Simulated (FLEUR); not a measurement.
# Magnetic state of 1 ML Fe on Os(0001), fcc site, 1 substrate layers from several starts

Does 1 ML Fe on Os(0001), fcc site, 1 substrate layers prefer parallel or opposed moments?

Method: PBEsol; all-electron FLAPW film, Dirac cores, scalar-relativistic bands, in FLEUR MaX-R8.1.

### Step 1. Starting point

The cell holds 2 atoms: 1 Os and 1 Fe. Cell: a = 2.734 Å, b = 2.734 Å, c = 16.100 Å, α = 90.0°, β = 90.0°, γ = 120.0°. Pseudomorphic film on a typed substrate lattice, hard-sphere layer spacings, unrelaxed. Vacuum lies along c.

As a file:

```cif
data_structure
_symmetry_space_group_name_H-M 'P 1'
_symmetry_Int_Tables_number 1
_cell_length_a 2.7341
_cell_length_b 2.7341
_cell_length_c 16.0999
_cell_angle_alpha 90.000
_cell_angle_beta 90.000
_cell_angle_gamma 120.000
_cell_volume 104.23
loop_
_atom_site_label
_atom_site_type_symbol
_atom_site_fract_x
_atom_site_fract_y
_atom_site_fract_z
_atom_site_occupancy
Os1 Os 0.00000 0.00000 0.43478 1
Fe2 Fe 0.66667 0.33333 0.56522 1
```

The settings of this session are cheaper than careful work needs (see the inputs), so it shows what such settings give, not the properties of the crystal.

### Step 2. Run 1 (ferro +)

The parallel start comes first: it shows whether parallel moments hold.

inpgen writes inp.xml from crystal.txt; cutoffs, mixing, functional, smearing and local orbitals are then set in the file. The k list default-1 (kpts.xml, not shown) is a Γ-centred 12×12×1 mesh; where the ranks do not divide the number of points, some are split in two of half the weight.

Input file inp.xml:

```
<?xml version="1.0" encoding="UTF-8" standalone="no"?>
<fleurInput fleurInputVersion="0.39">
   <comment>
      FeOs
   </comment>
   <calculationSetup>
      <cutoffs Kmax="3.6" Gmax="10.8" GmaxXC="10.8" numbands="0"/>
      <scfLoop itmax="120" minDistance="0.00002" maxIterBroyd="15" imix="Anderson" alpha="0.03" precondParam="0.0" spinf="2.0" sdNocoIR="T"/>
      <coreElectrons ctail="T" frcor="F" kcrel="0" coretail_lmax="0"/>
      <xcFunctional name="PBEs" relativisticCorrections="F"/>
      <magnetism jspins="2"/>
      <soc l_soc="F" theta="0.0" phi="0.0" spav="F"/>
      <expertModes spex="0" secvar="F"/>
      <geometryOptimization l_f="F" forcealpha="1.0" forcemix="BFGS" epsdisp="0.00001" epsforce="0.00001"/>
      <ldaU l_linMix="F" mixParam="0.05" spinf="1.0"/>
   </calculationSetup>
   <cell>
      <bzIntegration valenceElectrons="30.0" mode="hist" fermiSmearingEnergy="0.00918733">
         <kPointListSelection listName="default-1"/>
         <xi:include xmlns:xi="http://www.w3.org/2001/XInclude" href="kpts.xml"> </xi:include>
      </bzIntegration>
      <xi:include xmlns:xi="http://www.w3.org/2001/XInclude" href="sym.xml"> </xi:include>
      <filmLattice scale="1.0" dVac="9.49" dTilda="11.99">
         <bravaisMatrixFilm>
            <row-1>    5.1667001356448914     0.0000000143052268</row-1>
            <row-2>   -2.5833500802096001     4.4744935640505812</row-2>
         </bravaisMatrixFilm>
         <vacuumEnergyParameters vacuum="1" spinUp="-.25" spinDown="-.25"/>
         <vacuumEnergyParameters vacuum="2" spinUp="-.25" spinDown="-.25"/>
      </filmLattice>
   </cell>
   <atomSpecies>
      <species name="Osmium (Os)" element="Os" atomicNumber="76">
         <mtSphere radius="2.36" gridPoints="781" logIncrement="0.017"/>
         <atomicCutoffs lmax="8" lnonsphr="6"/>
         <electronConfig flipSpins="F">
            <coreConfig>(1s1/2) (2s1/2) (2p1/2) (2p3/2) (3s1/2) (3p1/2) (3p3/2) (4s1/2) (3d3/2) (3d5/2) (4p1/2) (4p3/2) (5s1/2) (4d3/2) (4d5/2) (4f5/2) (4f7/2)</coreConfig>
            <valenceConfig>(5p1/2) (5p3/2) (6s1/2) (5d3/2) (5d5/2)</valenceConfig>
            <stateOccupation state="(5d3/2)" spinUp="1.200000" spinDown="1.200000"/>
            <stateOccupation state="(5d5/2)" spinUp="1.800000" spinDown="1.800000"/>
         </electronConfig>
         <energyParameters s="6" p="6" d="5" f="5"/>
         <lo type="SCLO" l="1" n="5" eDeriv="0"/>
      </species>
      <species name="Iron (Fe) 2.800" element="Fe" atomicNumber="26">
         <mtSphere radius="2.36" gridPoints="781" logIncrement="0.016"/>
         <atomicCutoffs lmax="8" lnonsphr="6"/>
         <electronConfig flipSpins="F">
            <coreConfig>(1s1/2) (2s1/2) (2p1/2) (2p3/2)</coreConfig>
            <valenceConfig>(3s1/2) (3p1/2) (3p3/2) (4s1/2) (3d3/2) (3d5/2)</valenceConfig>
            <stateOccupation state="(3d3/2)" spinUp="1.4" spinDown="1.0"/>
            <stateOccupation state="(3d5/2)" spinUp="3.0" spinDown="0.6"/>
         </electronConfig>
         <energyParameters s="4" p="4" d="3" f="4"/>
         <lo type="SCLO" l="0" n="3" eDeriv="0"/>
         <lo type="SCLO" l="1" n="3" eDeriv="0"/>
      </species>
   </atomSpecies>
   <atomGroups>
      <atomGroup species="Osmium (Os)">
         <filmPos label="                   1">.0000000000 .0000000000 -1.9841285849</filmPos>
         <force calculate="T" relaxXYZ="TTT"/>
      </atomGroup>
      <atomGroup species="Iron (Fe) 2.800">
         <filmPos label="                   2">-1.000/3.000 1.000/3.000 1.9841285849</filmPos>
         <force calculate="T" relaxXYZ="TTT"/>
      </atomGroup>
   </atomGroups>
   <output dos="F" band="F" slice="F">
      <bandDOS minEnergy="-.5*Htr" maxEnergy="0.5*Htr" sigma="0.015" storeEVData="T"/>
      <plotting iplot="0" polar="F">
         <plot TwoD="T" vec1="  1.0  0.0  0.0" vec2="  0.0  1.0  0.0" vec3="  0.0  0.0  1.0" zero="  0.0  0.0 -0.5" file="plot"/>
      </plotting>
      <moessbauerParams electricFieldGradient="F" isomerShift="F" coreHyperfine="F" valenceHyperfine="F"/>
   </output>
</fleurInput>
```

Input file crystal.txt:

```
FeOs
&input film=T cartesian=F /
2.73409996739  0.00000000757  0.00000000000
-1.36704999025  2.36780002446  0.00000000000
0.00000000000  0.00000000000  1.00000000000
1.8897261246
1.0 1.0 1.0

2
76 0.00000000000  0.00000000000  -1.98412858494
26 0.66666666667  0.33333333333  1.98412858494 : 2.800

&kpt div1=12 div2=12 div3=1 gamma=T /
```

Command:

```sh
OMP_NUM_THREADS=1 inpgen -f crystal.txt > inpgen.log  # inp.xml is then edited as shown
OMP_NUM_THREADS=1 mpirun -n 4 fleur_MPI > fleur.log
```

The program printed:

```text
Welcome to FLEUR        (www.flapw.de)
      MaX-Release 8.1          (www.max-centre.eu)

 ========== k-point set info ==========
 Selected k-point list: default-1
 k-point list type: mesh
 0 x 0 x 0
 Number of k points: 20

 ------------Calculation Setup---------------------------
 Number of MPI-tasks      :            4
 Number of PE/node        :            4
 Number of OMP-threads    :            1
 k-points in parallel     :            4
 pe's per k-point         :            1
 No of k-point loops      :            5
 Eigenvalue solver        :       lapack
 Number of basis functions:          243
 Approximate size of matrices (H+S) per k-point:         0.002 GB
 --------------------------------------------------------
 Iteration:     1   Distance:      14.09048757 me/bohr^3
 Iteration:     2   Distance:      13.82680939 me/bohr^3
 Iteration:     3   Distance:      12.99756101 me/bohr^3
 Iteration:     4   Distance:       7.65521435 me/bohr^3
 Iteration:     5   Distance:       7.45113764 me/bohr^3
 Iteration:     6   Distance:       4.89160100 me/bohr^3
 Iteration:     7   Distance:       3.71683678 me/bohr^3
 Iteration:     8   Distance:       1.33478535 me/bohr^3
 Iteration:     9   Distance:       2.15064206 me/bohr^3
 Iteration:    10   Distance:       0.79515901 me/bohr^3
[... 17 iterations left out ...]
 Iteration:    28   Distance:       0.00046091 me/bohr^3
 Iteration:    29   Distance:       0.00031409 me/bohr^3
 Iteration:    30   Distance:       0.00038622 me/bohr^3
 Iteration:    31   Distance:       0.00038241 me/bohr^3
 Iteration:    32   Distance:       0.00016132 me/bohr^3
 Iteration:    33   Distance:       0.00008207 me/bohr^3
 Iteration:    34   Distance:       0.00005748 me/bohr^3
 Iteration:    35   Distance:       0.00006637 me/bohr^3
 Iteration:    36   Distance:       0.00002194 me/bohr^3
 Iteration:    37   Distance:       0.00001244 me/bohr^3

 ********************************************************************
 Run finished successfully
 Stop message:
   all done
 ********************************************************************

--- out.xml (last complete iteration) ---
<iteration numberForCurrentRun="   37" overallNumber="   37">
         [... left out ...]
         <bandgap value="0.0079209077" units="eV"/>
         <sumValenceSingleParticleEnergies value="-34.6876367791" units="Htr"/>
         <FermiEnergy value="-0.1722936482" units="Htr"/>
         <valenceDensity>
            <mtCharges spin="1">
               <mtCharge atomType="1" total="5.7662769" s="0.2031096" p="3.0937368" d="2.4472300" f="0.0177347"/>
               <mtCharge atomType="2" total="8.7241435" s="1.1931699" p="3.1543883" d="4.3626288" f="0.0106868"/>
            </mtCharges>
            <mtCharges spin="2">
               <mtCharge atomType="1" total="5.9113456" s="0.2097952" p="3.0970675" d="2.5832634" f="0.0170480"/>
               <mtCharge atomType="2" total="6.0801643" s="1.1886184" p="3.1516345" d="1.7261501" f="0.0106015"/>
            </mtCharges>
            <spinDependentCharge spin="1" total="16.2615158" interstitial="1.6254834" mtSpheres="14.4904205" vacuum1="0.0575522" vacuum2="0.0880598"/>
            <spinDependentCharge spin="2" total="13.7384845" interstitial="1.6268779" mtSpheres="11.9915099" vacuum1="0.0471596" vacuum2="0.0729370"/>
            <totalCharge value="30.0000002939"/>
         </valenceDensity>
         [... left out ...]
         <allElectronCharges>
            <spinDependentCharge spin="1" total="52.2615158" interstitial="1.6282813" mtSpheres="50.4876067" vacuum1="0.0575522" vacuum2="0.0880756"/>
            <spinDependentCharge spin="2" total="49.7384844" interstitial="1.6296875" mtSpheres="47.9886844" vacuum1="0.0471596" vacuum2="0.0729529"/>
            <totalCharge value="102.0000002144"/>
         </allElectronCharges>
         <magneticMomentsInMTSpheres units="muBohr">
            <globalMagMoment atomType="1" vec="0.00000   0.00000  -0.14506"/>
            <localMagMoment atomType="1" vec="0.00000   0.00000  -0.14506"/>
            <globalMagMoment atomType="2" vec="0.00000   0.00000   2.64398"/>
            <localMagMoment atomType="2" vec="0.00000   0.00000   2.64398"/>
         </magneticMomentsInMTSpheres>
         <moessbauerParams unitsHFF="kG" unitsIS="e/bohr^3" unitsEFG="Htr/bohr^2">
         </moessbauerParams>
         <totalEnergy value="   -18548.5736471895" units="Htr">
            <sumOfEigenvalues value="   -11386.3492792141">
               <coreElectrons value="-11351.6616424349"/>
               <valenceElectrons value="-34.6876367791"/>
            </sumOfEigenvalues>
            <densityCoulombPotentialIntegral value="-31774.3977054619"/>
            <densityEffectivePotentialIntegral value="-32288.7211192869"/>
            <chargeDenXCDenIntegral value="-390.7851585493"/>
            <FockExchangeEnergyValence value="0.0000000000"/>
            <FockExchangeEnergyCore value="0.0000000000"/>
            <atomTypeDependentContributions atomType="1">
               <electronNucleiInteractionDifferentMTs value="21622.4266941500"/>
               <MadelungTerm value="-27.6692294860"/>
            </atomTypeDependentContributions>
            <atomTypeDependentContributions atomType="2">
               <electronNucleiInteractionDifferentMTs value="1518.5427739108"/>
               <MadelungTerm value="-4.3227784353"/>
            </atomTypeDependentContributions>
            <tkbTimesEntropy value="0.0242223575"/>
            <freeEnergy value="-18548.5978695470"/>
            <extrapolationTo0K value="-18548.5857583682"/>
         </totalEnergy>
         <densityConvergence units="me/bohr^3">
            <chargeDensity spin="1" distance="0.0000072730"/>
            <chargeDensity spin="2" distance="0.0000094146"/>
            <overallChargeDensity distance="0.0000124357"/>
            <spinDensity distance="0.0000113320"/>
         </densityConvergence>
      </iteration>
```

Run time: 34 s. Hardware: 4 MPI ranks of Intel Xeon 6975P-C (Granite Rapids), shared host; peak memory 0.31 GiB; 2.3 min of CPU time.

This step gave:

| Property | Result |
| --- | --- |
| free energy | -504733.0609 eV |
| program's band gap on this mesh (in a metal only a level spacing) | 0.007921 eV |
| magnetization | 2.523 μB |
| final state | ferromagnetic, with opposed induced moments |
| largest moment | 2.644 μB |

After 37 cycles the largest moment stands at 2.64 μB.

### Step 3. Run 2 (antiferro q=(0,1/2,0) +-)

Another pattern of signs weighs the neighbour shells otherwise.

The cell is doubled to 4 atoms to hold this order. The mesh is halved along the doubled vector, so that both cells sample the same points. The k list default-1 (kpts.xml, not shown) is a Γ-centred 12×6×1 mesh.

Changes to inp.xml since step 2:

```diff
@@ -17,3 +17,3 @@
    <cell>
-      <bzIntegration valenceElectrons="30.0" mode="hist" fermiSmearingEnergy="0.00918733">
+      <bzIntegration valenceElectrons="60.0" mode="hist" fermiSmearingEnergy="0.00918733">
          <kPointListSelection listName="default-1"/>
@@ -24,4 +24,4 @@
          <bravaisMatrixFilm>
-            <row-1>    5.1667001356448914     0.0000000143052268</row-1>
-            <row-2>   -2.5833500802096001     4.4744935640505812</row-2>
+            <row-1>    5.1667001972688604     0.0000000000000000</row-1>
+            <row-2>   -5.1667001972688604     8.9489870356557599</row-2>
          </bravaisMatrixFilm>
@@ -57,2 +57,15 @@
       </species>
+      <species name="Iron (Fe) -2.800" element="Fe" atomicNumber="26">
+         <mtSphere radius="2.36" gridPoints="781" logIncrement="0.016"/>
+         <atomicCutoffs lmax="8" lnonsphr="6"/>
+         <electronConfig flipSpins="F">
+            <coreConfig>(1s1/2) (2s1/2) (2p1/2) (2p3/2)</coreConfig>
+            <valenceConfig>(3s1/2) (3p1/2) (3p3/2) (4s1/2) (3d3/2) (3d5/2)</valenceConfig>
+            <stateOccupation state="(3d3/2)" spinUp="1.0" spinDown="1.4"/>
+            <stateOccupation state="(3d5/2)" spinUp="0.6" spinDown="3.0"/>
+         </electronConfig>
+         <energyParameters s="4" p="4" d="3" f="4"/>
+         <lo type="SCLO" l="0" n="3" eDeriv="0"/>
+         <lo type="SCLO" l="1" n="3" eDeriv="0"/>
+      </species>
    </atomSpecies>
@@ -63,4 +76,12 @@
       </atomGroup>
+      <atomGroup species="Osmium (Os)">
+         <filmPos label="                   2">.0000000000 1.000/2.000 -1.9841285849</filmPos>
+         <force calculate="T" relaxXYZ="TTT"/>
+      </atomGroup>
       <atomGroup species="Iron (Fe) 2.800">
-         <filmPos label="                   2">-1.000/3.000 1.000/3.000 1.9841285849</filmPos>
+         <filmPos label="                   3">-1.000/3.000 1.000/6.000 1.9841285849</filmPos>
+         <force calculate="T" relaxXYZ="TTT"/>
+      </atomGroup>
+      <atomGroup species="Iron (Fe) -2.800">
+         <filmPos label="                   4">-1.000/3.000 -1.000/3.000 1.9841285849</filmPos>
          <force calculate="T" relaxXYZ="TTT"/>
```

Input file crystal.txt:

```
FeOs
&input film=T cartesian=F /
2.73410000000  0.00000000000  0.00000000000
-2.73410000000  4.73560000000  0.00000000000
0.00000000000  0.00000000000  1.00000000000
1.8897261246
1.0 1.0 1.0

4
76 0.00000000000  0.00000000000  -1.98412858494
76 0.00000000000  0.50000000000  -1.98412858494
26 0.66666650000  0.16666650000  1.98412858494 : 2.800
26 0.66666650000  0.66666650000  1.98412858494 : -2.800

&kpt div1=12 div2=6 div3=1 gamma=T /
```

The program printed:

```text
[banner, memory and clock lines left out]
Welcome to FLEUR        (www.flapw.de)
      MaX-Release 8.1          (www.max-centre.eu)

 ========== k-point set info ==========
 Selected k-point list: default-1
 k-point list type: mesh
 0 x 0 x 0
 Number of k points: 40

 ------------Calculation Setup---------------------------
 Number of PE/node        :            4
 Number of OMP-threads    :            1
 k-points in parallel     :            4
 pe's per k-point         :            1
 No of k-point loops      :           10
 Eigenvalue solver        :       lapack
 Number of basis functions:          472
 Approximate size of matrices (H+S) per k-point:         0.007 GB
 Iteration:     1   Distance:      14.55135672 me/bohr^3
 Iteration:     2   Distance:      14.12686399 me/bohr^3
 Iteration:     3   Distance:      13.12760909 me/bohr^3
 Iteration:     4   Distance:       7.73553311 me/bohr^3
 Iteration:     5   Distance:       7.46737379 me/bohr^3
 Iteration:     6   Distance:       4.34515519 me/bohr^3
 Iteration:     7   Distance:       3.87152506 me/bohr^3
 Iteration:     8   Distance:       1.39277677 me/bohr^3
 Iteration:     9   Distance:       1.88873698 me/bohr^3
 Iteration:    10   Distance:       0.98248986 me/bohr^3
[... 20 iterations left out ...]
 Iteration:    31   Distance:       0.00058340 me/bohr^3
 Iteration:    32   Distance:       0.00071190 me/bohr^3
 Iteration:    33   Distance:       0.00039841 me/bohr^3
 Iteration:    34   Distance:       0.00019304 me/bohr^3
 Iteration:    35   Distance:       0.00017508 me/bohr^3
 Iteration:    36   Distance:       0.00015184 me/bohr^3
 Iteration:    37   Distance:       0.00005837 me/bohr^3
 Iteration:    38   Distance:       0.00002734 me/bohr^3
 Iteration:    39   Distance:       0.00003060 me/bohr^3
 Iteration:    40   Distance:       0.00000862 me/bohr^3

 ********************************************************************
 Run finished successfully
 Stop message:
   all done
 ********************************************************************

--- out.xml (last complete iteration) ---
<iteration numberForCurrentRun="   40" overallNumber="   40">
         [... left out ...]
         <bandgap value="0.0034893570" units="eV"/>
         <sumValenceSingleParticleEnergies value="-69.7612477715" units="Htr"/>
         <FermiEnergy value="-0.1744867448" units="Htr"/>
         <valenceDensity>
            <mtCharges spin="1">
               <mtCharge atomType="1" total="5.8324767" s="0.2042231" p="3.0963872" d="2.5100501" f="0.0174624"/>
               <mtCharge atomType="2" total="5.8408815" s="0.2076033" p="3.0979250" d="2.5137371" f="0.0173284"/>
               <mtCharge atomType="3" total="8.7122777" s="1.2084278" p="3.1734593" d="4.3172395" f="0.0100388"/>
               <mtCharge atomType="4" total="6.0861933" s="1.1767503" p="3.1401719" d="1.7546539" f="0.0112666"/>
            </mtCharges>
            <mtCharges spin="2">
               <mtCharge atomType="1" total="5.8408814" s="0.2076033" p="3.0979250" d="2.5137370" f="0.0173284"/>
               <mtCharge atomType="2" total="5.8324766" s="0.2042231" p="3.0963872" d="2.5100500" f="0.0174624"/>
               <mtCharge atomType="3" total="6.0861933" s="1.1767503" p="3.1401719" d="1.7546538" f="0.0112666"/>
               <mtCharge atomType="4" total="8.7122777" s="1.2084278" p="3.1734593" d="4.3172394" f="0.0100388"/>
            </mtCharges>
            <spinDependentCharge spin="1" total="30.0000003" interstitial="3.2594099" mtSpheres="26.4718291" vacuum1="0.1070565" vacuum2="0.1617048"/>
            <spinDependentCharge spin="2" total="30.0000003" interstitial="3.2594099" mtSpheres="26.4718290" vacuum1="0.1070565" vacuum2="0.1617048"/>
            <totalCharge value="60.0000005869"/>
         </valenceDensity>
         [... left out ...]
         <magneticMomentsInMTSpheres units="muBohr">
            <globalMagMoment atomType="1" vec="0.00000   0.00000  -0.00840"/>
            <localMagMoment atomType="1" vec="0.00000   0.00000  -0.00840"/>
            <globalMagMoment atomType="2" vec="0.00000   0.00000   0.00840"/>
            <localMagMoment atomType="2" vec="0.00000   0.00000   0.00840"/>
            <globalMagMoment atomType="3" vec="0.00000   0.00000   2.62608"/>
            <localMagMoment atomType="3" vec="0.00000   0.00000   2.62608"/>
            <globalMagMoment atomType="4" vec="0.00000   0.00000  -2.62608"/>
            <localMagMoment atomType="4" vec="0.00000   0.00000  -2.62608"/>
         </magneticMomentsInMTSpheres>
         [... left out ...]
         <totalEnergy value="   -37097.1516427309" units="Htr">
            <sumOfEigenvalues value="   -22773.7728542511">
               <coreElectrons value="-22704.0116064796"/>
               <valenceElectrons value="-69.7612477715"/>
            </sumOfEigenvalues>
            <densityCoulombPotentialIntegral value="-63549.8548766576"/>
            <densityEffectivePotentialIntegral value="-64578.4747332509"/>
            <chargeDenXCDenIntegral value="-781.5500083801"/>
            <FockExchangeEnergyValence value="0.0000000000"/>
            <FockExchangeEnergyCore value="0.0000000000"/>
         [... left out ...]
            <tkbTimesEntropy value="0.0467180344"/>
            <freeEnergy value="-37097.1983607653"/>
            <extrapolationTo0K value="-37097.1750017481"/>
         </totalEnergy>
         <densityConvergence units="me/bohr^3">
            <chargeDensity spin="1" distance="0.0000056899"/>
            <chargeDensity spin="2" distance="0.0000056929"/>
            <overallChargeDensity distance="0.0000074366"/>
            <spinDensity distance="0.0000086177"/>
         </densityConvergence>
      </iteration>
```

The job ended after 3.1 min (4 MPI ranks; peak memory 1.2 GiB; 12 min of CPU time).

Spin moment in the muffin-tin sphere by atom:

| atom | spin moment in the muffin-tin sphere (μB) |
| --- | --- |
| Os1 | -0.01 |
| Os2 | 0.01 |
| Fe3 | 2.63 |
| Fe4 | -2.63 |

Read from the output:

| Quantity | Value |
| --- | --- |
| free energy | -1009466.1932 eV |
| program's band gap on this mesh (in a metal only a level spacing) | 0.003489 eV |
| magnetization | 0 μB |
| final state | antiferromagnetic |

It lies 35.7 meV a seeded atom under the first start, and its largest moment is 2.63 μB against 2.64 μB.

(Part 1 of 2 ends here.)

[Logs and program files are shortened in this print: banners, set-up blocks, solver, clock and traceback lines can be left out without a mark of their own.]

[Logs are printed without paths, hosts, clocks, repeated set-up lines and the standing remarks that a program may print on its own settings, such as how far it seeks lower states.]

[Hosts, paths, dates, database ids (printed as entryN), source tags and the programs' standing remarks are cut or masked in the printed files.]

[Where a cell is said to come from a database of computed structures, the database is the Materials Project.]
